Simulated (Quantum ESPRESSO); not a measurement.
Ba2SrSeO6, space group Fm-3m (No. 225):

```
CELL_PARAMETERS angstrom
      0.00000     4.24088     4.24088
      4.24088     0.00000     4.24088
      4.24088     4.24088     0.00000
ATOMIC_POSITIONS crystal
  Ba 0.25000 0.25000 0.25000
  Ba 0.75000 0.75000 0.75000
  Sr 0.50000 0.50000 0.50000
  Se 0.00000 0.00000 0.00000
  O  0.78276 0.21724 0.21724
  O  0.21724 0.78276 0.78276
  O  0.21724 0.78276 0.21724
  O  0.78276 0.21724 0.78276
  O  0.21724 0.21724 0.78276
  O  0.78276 0.78276 0.21724
```
The geometry is a computed Materials Project entry, not a measured one. It is Ba2SrSeO6 in Fm-3m; whether this form has been observed was not checked. Stability against distortions was not tested. Forces on the atoms reach 0.23 eV/Å at this level.

| site | Wyckoff letter | site symmetry |
|---|---|---|
| Ba | c | -43m |
| Sr | b | m-3m |
| Se | a | m-3m |
| O | e | 4mm |

Cores are frozen. Against all-electron runs on small test molecules, this scheme's |Vzz| missed by −2 to +6 % on O.

### Question
Where does symmetry force the field gradient to vanish or to be axial, and what does the PAW reconstruction of the field gradient on a scalar-relativistic PBE ground state (a modified build of Quantum ESPRESSO, JTH datasets) give?

### Answer
| site | by symmetry | Vzz (a.u.) | η_Q |
|---|---|---|---|
| Ba | vanishes (cubic site) | 0 | – |
| Sr | vanishes (cubic site) | 0 | – |
| Se | vanishes (cubic site) | 0 | – |
| O | axial, η = 0 (an axis of order 3 or more) | 1.465 | 0.00 |
